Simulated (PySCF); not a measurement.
Vertical excitations of a molecule C₂H₅BFNO from TDA-PBE/def2-SVPD run with PySCF 2.14.0, as energy in eV (oscillator strength): 6.16 (0.015), 6.39 (0.015), 6.49 (0.007), 6.74 (0.051), 6.92 (0.003), 7.05 (0.011), 7.06 (0.000), 7.32 (0.026), 7.52 (0.009), 7.70 (0.002). Lowest triplet (TDA): 5.64 eV. Coordinates come from a B3LYP-D3(BJ)/def2-SVP optimisation. Other conformers were not sampled.

Problem. Which molecule gave these data?
A) C/N=C/B(O)F
B) C/C=N/B(O)F
C) NB(O)/C=C/F
D) NB1OC[C@@H]1F

Solution. D, NB1OC[C@@H]1F
